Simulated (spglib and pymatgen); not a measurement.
Space group P6₃cm (No. 185); a = 5.9026 Å, b = 5.9026 Å, c = 11.5741 Å, α = 90.00°, β = 90.00°, γ = 120.00°

```tsv
atom	site	symmetry	x	y	z
Lu	4b	3..	0.3333	0.6667	0.2320
Lu	2a	3.m	0.0000	0.0000	0.2730
Ga	6c	..m	0.3339	0.3339	0.4988
O	6c	..m	0.3052	0.3052	0.6633
O	6c	..m	0.3614	0.3614	0.3357
O	4b	3..	0.3333	0.6667	0.0192
O	2a	3.m	0.0000	0.0000	0.4745
```

Question: List all atoms of the conventional cell.

Answer: 30 atoms, in fractional coordinates:

| atom | x | y | z |
|---|---|---|---|
| Lu | 0.3333 | 0.6667 | 0.2320 |
| Lu | 0.3333 | 0.6667 | 0.7320 |
| Lu | 0.6667 | 0.3333 | 0.2320 |
| Lu | 0.6667 | 0.3333 | 0.7320 |
| Lu | 0.0000 | 0.0000 | 0.2730 |
| Lu | 0.0000 | 0.0000 | 0.7730 |
| Ga | 0.0000 | 0.3339 | 0.9988 |
| Ga | 0.0000 | 0.6661 | 0.4988 |
| Ga | 0.3339 | 0.0000 | 0.9988 |
| Ga | 0.3339 | 0.3339 | 0.4988 |
| Ga | 0.6661 | 0.0000 | 0.4988 |
| Ga | 0.6661 | 0.6661 | 0.9988 |
| O | 0.0000 | 0.3052 | 0.1633 |
| O | 0.0000 | 0.6948 | 0.6633 |
| O | 0.3052 | 0.0000 | 0.1633 |
| O | 0.3052 | 0.3052 | 0.6633 |
| O | 0.6948 | 0.0000 | 0.6633 |
| O | 0.6948 | 0.6948 | 0.1633 |
| O | 0.0000 | 0.3614 | 0.8357 |
| O | 0.0000 | 0.6386 | 0.3357 |
| O | 0.3614 | 0.0000 | 0.8357 |
| O | 0.3614 | 0.3614 | 0.3357 |
| O | 0.6386 | 0.0000 | 0.3357 |
| O | 0.6386 | 0.6386 | 0.8357 |
| O | 0.3333 | 0.6667 | 0.0192 |
| O | 0.3333 | 0.6667 | 0.5192 |
| O | 0.6667 | 0.3333 | 0.0192 |
| O | 0.6667 | 0.3333 | 0.5192 |
| O | 0.0000 | 0.0000 | 0.4745 |
| O | 0.0000 | 0.0000 | 0.9745 |

The structure is the DFT-relaxed one (GGA, GGA+U or r2SCAN) of Materials Project entry mp-768505. Worked out with spglib and pymatgen to 0.01 Å.
